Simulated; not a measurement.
## Formation energy and levels of the self-interstitial Li_i (8-fold void) in Li5AuO4 (C2/m)

Wanted: the transition levels of a self-interstitial in Li5AuO4 (C2/m), from a cell of 80 host atoms with 1 Li put in.

Method: place-levels on HSE06 runs: charge-transition levels and formation energies with image-charge correction and potential alignment at the atomic sites.

In doubt: the hybrid run may have settled on a false gap or state (in some of the runs), so the values of those runs are not to be relied on.

## (1) Starting point

The cell holds 81 atoms: 41 Li, 8 Au and 32 O. Cell: a = 9.403 Å, b = 9.404 Å, c = 9.396 Å, α = 90.0°, β = 102.9°, γ = 90.0°. It derives from Li5AuO4 (space group C2/m). Nearest the centre at fractional (0.712, 0.000, 0.462): Li81 at 0.00 Å, Li66 at 2.09 Å, Li64 at 2.09 Å, Li69 at 2.10 Å, Au52 at 2.10 Å, O56 at 2.33 Å, O60 at 2.33 Å, O73 at 2.33 Å.

Structure file:

```xyz
81
Lattice="9.4027 0.0000 -0.0255 0.0000 9.4041 0.0000 -2.0756 0.0000 9.1636" Properties=species:S:1:pos:R:3 pbc="T T T"
Li   -0.5189    7.4521    2.2909
Li    1.8318    2.7501    2.2845
Li    0.0000    2.6571    0.0000
Li    2.3507    7.3591   -0.0064
Li    0.0000    6.7470    0.0000
Li    2.3507    2.0449   -0.0064
Li   -0.5189    1.9519    2.2909
Li    1.8318    6.6540    2.2845
Li    0.0000    0.0000    0.0000
Li    2.3507    4.7020   -0.0064
Au   -0.5189    4.7020    2.2909
Au    1.8318    0.0000    2.2845
O     0.9429    8.0179    1.1430
O     3.2936    3.3159    1.1366
O     0.3699    3.3159    3.4324
O     2.7206    8.0179    3.4260
O     0.9429    1.3861    1.1430
O     3.2936    6.0882    1.1366
O     0.3699    6.0882    3.4324
O     2.7206    1.3861    3.4260
Li   -1.5567    7.4521    6.8727
Li    0.7940    2.7501    6.8663
Li   -1.0378    2.6571    4.5818
Li    1.3129    7.3591    4.5754
Li   -1.0378    6.7470    4.5818
Li    1.3129    2.0449    4.5754
Li   -1.5567    1.9519    6.8727
Li    0.7940    6.6540    6.8663
Li   -1.0378    0.0000    4.5818
Li    1.3129    4.7020    4.5754
Au   -1.5567    4.7020    6.8727
Au    0.7940    0.0000    6.8663
O    -0.0949    8.0179    5.7248
O     2.2558    3.3159    5.7184
O    -0.6679    3.3159    8.0142
O     1.6828    8.0179    8.0078
O    -0.0949    1.3861    5.7248
O     2.2558    6.0882    5.7184
O    -0.6679    6.0882    8.0142
O     1.6828    1.3861    8.0078
Li    4.1824    7.4521    2.2782
Li    6.5331    2.7501    2.2718
Li    4.7013    2.6571   -0.0127
Li    7.0520    7.3591   -0.0191
Li    4.7013    6.7470   -0.0127
Li    7.0520    2.0449   -0.0191
Li    4.1824    1.9519    2.2782
Li    6.5331    6.6540    2.2718
Li    4.7013    0.0000   -0.0127
Li    7.0520    4.7020   -0.0191
Au    4.1824    4.7020    2.2782
Au    6.5331    0.0000    2.2718
O     5.6443    8.0179    1.1303
O     7.9950    3.3159    1.1239
O     5.0713    3.3159    3.4197
O     7.4219    8.0179    3.4133
O     5.6443    1.3861    1.1303
O     7.9950    6.0882    1.1239
O     5.0713    6.0882    3.4197
O     7.4219    1.3861    3.4133
Li    3.1446    7.4521    6.8599
Li    5.4953    2.7501    6.8536
Li    3.6635    2.6571    4.5691
Li    6.0142    7.3591    4.5627
Li    3.6635    6.7470    4.5691
Li    6.0142    2.0449    4.5627
Li    3.1446    1.9519    6.8599
Li    5.4953    6.6540    6.8536
Li    3.6635    0.0000    4.5691
Li    6.0142    4.7020    4.5627
Au    3.1446    4.7020    6.8599
Au    5.4953    0.0000    6.8536
O     4.6065    8.0179    5.7121
O     6.9572    3.3159    5.7057
O     4.0334    3.3159    8.0015
O     6.3841    8.0179    7.9951
O     4.6065    1.3861    5.7121
O     6.9572    6.0882    5.7057
O     4.0334    6.0882    8.0015
O     6.3841    1.3861    7.9951
Li    5.7348    0.0000    4.2162
```

Screening for the image-charge correction: ε∞ = principal values (3.02, 4.18, 4.33), ε0 = principal values (5.41, 8.74, 10.09), from a response run on this crystal (DFPT, PBEsol) at that run's own cell.

The cell's shortest repeat is 9.4 Å.

## (2) What was run first

A transition level is the Fermi level at which two charge states cost the same, so each charge needs its own total energy, at its own relaxed structure.

Each atom starts 0.05 Å or so off its site in a random direction: a symmetric start keeps its symmetry, and would miss off-centre moves and Jahn–Teller distortions. Forces are taken at one point at (¼, ¼, ¼). The cell holds 1 electron more than the neutral one, with a uniform background that keeps it neutral on the whole.

One of the inputs; charge, spin and start change from state to state.

qm1.relax_smeared/input.yaml

```yaml
crystal:
  lattice:
    - [4.70134262, 0.0, -0.01274326]
    - [0.0, 9.40405317, 0.0]
    - [-1.03781253, 0.0, 4.58179354]
  atoms:
    - { symbol: Li, position: [0.0, 0.792435, 0.5] }
    - { symbol: Li, position: [0.5, 0.292435, 0.5] }
    - { symbol: Li, position: [0.0, 0.282546, 0.0] }
    - { symbol: Li, position: [0.5, 0.782546, 0.0] }
    - { symbol: Li, position: [0.0, 0.717454, 0.0] }
    - { symbol: Li, position: [0.5, 0.217454, 0.0] }
    - { symbol: Li, position: [0.0, 0.207565, 0.5] }
    - { symbol: Li, position: [0.5, 0.707565, 0.5] }
    - { symbol: Li, position: [0.0, 0.0, 0.0] }
    - { symbol: Li, position: [0.5, 0.5, 0.0] }
    - { symbol: Au, position: [0.0, 0.5, 0.5] }
    - { symbol: Au, position: [0.5, 0.0, 0.5] }
    - { symbol: O, position: [0.255797, 0.852602, 0.250181] }
    - { symbol: O, position: [0.755797, 0.352602, 0.250181] }
    - { symbol: O, position: [0.244203, 0.352602, 0.749819] }
    - { symbol: O, position: [0.744203, 0.852602, 0.749819] }
    - { symbol: O, position: [0.255797, 0.147398, 0.250181] }
    - { symbol: O, position: [0.755797, 0.647398, 0.250181] }
    - { symbol: O, position: [0.244203, 0.647398, 0.749819] }
    - { symbol: O, position: [0.744203, 0.147398, 0.749819] }
  supercell: [2, 1, 2]
  defects:
    - { interstitial: { symbol: Li, position: [0.711916, 0.0, 0.462084] } }
total_charge: -1
basis:
  ecutwfc: 420
  xc_grid: 2
hamiltonian:
  xc: pbesol
kpoints:
  mp_grid: { grid: [1, 1, 1], shift: [0.25, 0.25, 0.25] }
scf:
  occupations: { method: fermi_dirac, width: 0.01 }
  max_iter: 60
output:
  forces: true
  charged_corrections:
    epsilon: [[3.54, 0.0, 0.64], [0.0, 4.18, 0.0], [0.64, 0.0, 3.81]]
    static_epsilon: [[7.29, 0.0, 2.29], [0.0, 8.74, 0.0], [2.29, 0.0, 8.21]]
    defect_position: [0.711916, 0.0, 0.462084]
relax:
  f_tol: 0.02
  max_steps: 60
  random_displacement: { amplitude: 0.05, seed: 4659 }
checkpoint:
  write: "../qm1.relax_smeared.run"
  compress: false
  write_wavefunctions: true
  write_every: 100000
```

Run with:

```sh
> dft run input.yaml --threads 5 --pin off --max-ram 56524MiB --backend cuda --events-out ev --progress --plain --runs-dir out
```

Exact exchange opens the gap and lessens the self-interaction that spreads bound carriers; this run is a single point that starts from the saved hybrid relaxation.

The run of this state that the levels use, under HSE06:

qm1.hybq/input.yaml

```yaml
crystal:
  checkpoint: "../qm1.hrelax.run"
  host: checkpoint
total_charge: -1
basis:
  ecutwfc: 420
  xc_grid: 2
hamiltonian:
  xc: hse06
kpoints:
  mp_grid: { grid: [1, 1, 1], shift: [0.25, 0.25, 0.25] }
scf:
  occupations: { method: fermi_dirac, width: 0.01 }
  max_iter: 60
output:
  forces: true
  charged_corrections:
    epsilon: [[3.54, 0.0, 0.64], [0.0, 4.18, 0.0], [0.64, 0.0, 3.81]]
    static_epsilon: [[7.29, 0.0, 2.29], [0.0, 8.74, 0.0], [2.29, 0.0, 8.21]]
    defect_position: [0.711916, 0.0, 0.462084]
  eigenvalues: true
  eigenstates: { localisation: true }
  populations: true
checkpoint:
  read: "../qm1.hrelax.run"
  write: "../qm1.hybq.run"
  compress: false
  write_wavefunctions: false
  write_every: 100000
```

Relaxations under PBEsol at one point at (¼, ¼, ¼); times on 1 × NVIDIA H100 80GB HBM3 with 5 threads of AMD EPYC 7R13 (Zen 3), shared host:

| charge | moment (μB) | occupations | outcome | steps | largest displacement against the far atoms (Å) | time |
| --- | --- | --- | --- | --- | --- | --- |
| −1 | 0 | fixed | not converged | - | - | 5 s |
| −1 | 0 | fermi-dirac | converged | 8 | 0.43 | 17 s |
| 0 | 1 | fixed | not converged | - | - | 7.4 s |
| 0 | 1 | fermi-dirac | converged | 12 | 0.59 | 26 s |
| +1 | 0 | fixed | converged | 6 | 0.44 | 10 s |

Relaxations under HSE06 at the zone centre alone; times on 1 × NVIDIA H100 80GB HBM3 with 5 threads of AMD EPYC 7R13 (Zen 3), shared host:

| charge | moment (μB) | occupations | outcome | steps | largest displacement against the far atoms (Å) | time |
| --- | --- | --- | --- | --- | --- | --- |
| −1 | 0 | fermi-dirac | converged | 14 | 0.88 | 1.7 min |
| 0 | 1 | fermi-dirac | converged | 4 | 0.60 | 29 s |
| +1 | 0 | fixed | converged | 3 | 0.44 | 17 s |

Single points under HSE06 at one point at (¼, ¼, ¼); times on 1 × NVIDIA H100 80GB HBM3 with 5 threads of AMD EPYC 7R13 (Zen 3), shared host:

| charge | moment (μB) | occupations | outcome | time |
| --- | --- | --- | --- | --- |
| −1 | 0 | fermi-dirac | converged | 13 s |
| 0 | 1 | fermi-dirac | converged | 39 s |
| +1 | 0 | fermi-dirac | converged | 13 s |

Distances (Å) from Li81 to the nearest atoms after relaxation with HSE06:

| charge | moment (μB) | 1. | 2. | 3. | 4. | 5. | 6. |
| --- | --- | --- | --- | --- | --- | --- | --- |
| −1 | 0 | O 1.84 | O 1.84 | Li 2.24 | Li 2.36 | Li 2.36 | Au 2.42 |
| 0 | 1 | O 1.98 | O 1.98 | Li 2.31 | Li 2.31 | Li 2.31 | O 2.36 |
| +1 | 0 | O 2.13 | O 2.13 | O 2.13 | O 2.13 | Li 2.31 | Li 2.31 |

## (3) Levels against the band edges, HSE06

A charged cell interacts with its images and the background, and its potential has another zero than the host's. place-levels removes the first by a point-charge model, screened by the static dielectric constant since the ions have relaxed around the charge, and the second by comparing potentials at atoms far from the defect.

The host is a run of the defect-free crystal in the same cutoffs, grids and k-points, so that basis and sampling errors cancel in part in the differences. The host is run in a cell of 20 atoms on a matching mesh. Its band edges are searched through the zone by a band path, so the gap is smaller than, or equal to, that on the mesh. Chemical potentials are energies per atom of Li (bcc), run with the same functional and cutoff.

levels.hybq.yaml

```yaml
host:
  run: host.hybq.run
states: [qm1.hybq.run, q0_M1.hybq.run, qp1.hybq.run]
geometry_from:
  qm1.hybq.run: qm1.hrelax.run
  q0_M1.hybq.run: q0_M1.hrelax.run
  qp1.hybq.run: qp1.hrelax.run
  host.hybq.run: host.hrelax.run
chemical_potentials:
  Li:
    energy: -204.740814
    dataset: "<sha256 of the dataset>"
```

Run with:

```sh
> dft place-levels levels.hybq.yaml -- --threads 5 --pin off --max-ram 56524MiB
```

Numbers of over 12 decimals in the logs are rounded to 6 here.

Output:

```text
[... repeated set-up lines and file paths are left out, and long positions are rounded to six places ...]
(+1/0) 2.874 eV above the valence edge, 1.045 eV under the conduction edge
(0/-1) 3.561 eV above the valence edge, 0.358 eV under the conduction edge
formation energy of charge +1: -2.718 eV with the Fermi level at the valence edge
formation energy of charge 0: +0.157 eV with the Fermi level at the valence edge
formation energy of charge -1: +3.718 eV with the Fermi level at the valence edge
  edges by hse06, gap 3.919 eV; the host is sampled to repeats of 13.29 Å
  the defect's cells are sampled to repeats of 13.29 Å, like sampling
  charge +1: -131813.2560 eV with its correction of +0.354 eV, at epsilon [[7.29, 0, 2.29], [0, 8.74, 0], [2.29, 0, 8.21]], aligned at sites: +0.0713 eV, mean over 40 atomic sites at or beyond 4.70 Å from the defect at [0.7119, 0.0000, 0.4621], with +0.000000 [...]
  charge 0: +0.000 eV for its dipole among its images, +0.056 omitted
  charge -1: -131798.1166 eV with its correction of +0.149 eV, at epsilon [[7.29, 0, 2.29], [0, 8.74, 0], [2.29, 0, 8.21]], aligned at sites: +0.1335 eV, mean over 40 atomic sites at or beyond 4.70 Å from the defect at [0.7119, 0.0000, 0.4621], with -0.003472 [...]
  of the host: (host) hybrid's levels can ripple along a path where its exchange mesh is coarse, and an extremum then takes the crest, of which none of its warnings tells: converge the edges in the exchange mesh (kpoints.mp_grid)
  of states[2] (qp1.hybq.run): how wide its charge is, is not read beside other atoms or cores, and a band state would take no correction. [...]
  of states[1] (q0_M1.hybq.run): its alignment with the host at atomic sites is doubtful: the mean over the far sites moves by +0.0771 eV from their farther parts to their nearer, more than 0.05 eV. [...]
  of states[0] (qm1.hybq.run): how wide its charge is, is not read beside other atoms or cores, and a band state would take no correction. [...]
```

Run time: 0.21 s. Hardware: 5 threads of AMD EPYC 7R13 (Zen 3), shared host.

Levels between the charges placed, in eV above the valence top:

|  | gap (eV) | (+1/0) | (0/−1) |
| --- | --- | --- | --- |
| HSE06 | 3.92 | 2.87 | 3.56 |

Corrections by state:

| charge | moment (μB) | image terms and alignment (eV) | band filling (eV) | ε used | over the lowest of its charge, as the program ranks them, band filling apart (eV) |
| --- | --- | --- | --- | --- | --- |
| +1 | 0.0 | 0.354 | - | principal values (5.41, 8.74, 10.09) | 0.000 |
| 0 | 1.0 | 0.000 | - | - | 0.000 |
| −1 | 0.0 | 0.149 | - | principal values (5.41, 8.74, 10.09) | 0.000 |

From the program's caveats on the states, each cut to its opening words:

- charge +1, −1: how wide its charge is, is not read beside other atoms or cores, and a band state would take no correction
- charge +1: its displacements don't fall off away from the defect: farther atoms stand 0.031 Å off the host's places
- charge 0 (1 μB): its alignment with the host at atomic sites is doubtful: the mean over the far sites moves by +0.0771 eV from their farther parts to their nearer, more than [...]
- charge 0 (1 μB): the far atoms show a dipole or second moment of the defect's charge, for which the correction takes or leaves out 0.056 eV: further moments aren't read, and [...]
- charge 0 (1 μB): its displacements don't fall off away from the defect: farther atoms stand 0.04 Å off the host's places
- charge 0 (1 μB): flagged: stability check not made
- charge −1: its alignment with the host at atomic sites is doubtful: the mean over the far sites moves by -0.1052 eV from their farther parts to their nearer, more than [...]
- charge −1: the far atoms show a dipole or second moment of the defect's charge, for which the correction takes or leaves out 0.162 eV: further moments aren't read, and [...]
- charge −1: its displacements don't fall off away from the defect: farther atoms stand 0.047 Å off the host's places

Chemical potentials of the elements' reference phases, run alike. Formation energy by charge state (elemental references; gap 3.92 eV):

| charge | at valence top (eV) | at conduction bottom (eV) | correction included (eV) |
| --- | --- | --- | --- |
| +1 | -2.72 | 1.20 | 0.35 |
| 0 | 0.16 | 0.16 | 0.00 |
| −1 | 3.72 | -0.20 | 0.15 |

(Fermi level (eV), lowest formation energy (eV)): (0.00, -2.72), (0.36, -2.36), (0.71, -2.01), (1.07, -1.65), (1.42, -1.29), (1.78, -0.94), (2.14, -0.58), (2.49, -0.22), (2.85, 0.13), (3.21, 0.16), (3.56, 0.15), (3.92, -0.20)

Transition levels lie at 2.87 eV (+1/0) and 3.56 eV (0/−1) above the valence top. The formation energy turns negative for some Fermi levels (elemental references), which would push the Fermi level away from there.

## (4) Summary of results

```yaml
gap_of_the_host: 3.92 eV (HSE06)
level_plus_1_over_0: 2.87 eV above the valence top
level_0_minus_1: 3.56 eV above the valence top
lowest_of_the_charges_placed_just_above_the_valence_top_0p02_ev: +1
lowest_of_the_charges_placed_just_below_the_conduction_bottom_0p02_ev: −1
lowest_formation_energy_at_mid_gap_of_the_charges_run_elemental_references: -0.76 eV
```

In words: Of the charges placed (−1, 0 and +1), the lowest changes at 2.87 eV (+1/0) and 3.56 eV (0/−1) above the valence top, in a gap of 3.92 eV. Charges above +1 and below −1 were not placed, so these runs say nothing of levels that involve them. States placed: +1 at 0 μB; 0 at 1 μB; −1 at 0 μB. Other spin states or structures, where not listed, weren't placed. At charge −1 the atom put in ends up to 0.9 Å from its starting place, so the name tells the start alone and the levels can join different sites. The program doubts the alignment of potentials for at least one state, a sign that the cell is small. Keep in mind: one k-point off the zone centre stands for the whole zone; where a gas molecule sets a chemical potential or the host's formation energy, its binding is uncorrected; spin–orbit coupling, which can matter with heavy atoms, is left out.

[Logs are printed without paths, hosts, clocks, repeated set-up lines and the standing remarks that a program may print on its own settings, such as how far it seeks lower states.]

[Hosts, paths, dates, database ids (printed as entryN), source tags and the programs' standing remarks are cut or masked in the printed files.]

[Where a table of states has a column of steps, it counts the stored structures, which are thinned; the runs took as many ionic steps or more.]

[A defect's name tells the site on which it was built; relaxed atoms can leave that site.]

[For some hosts the program warned that the k-mesh of the response run may be too coarse for force constants and the static dielectric constant; such warnings are not shown here.]
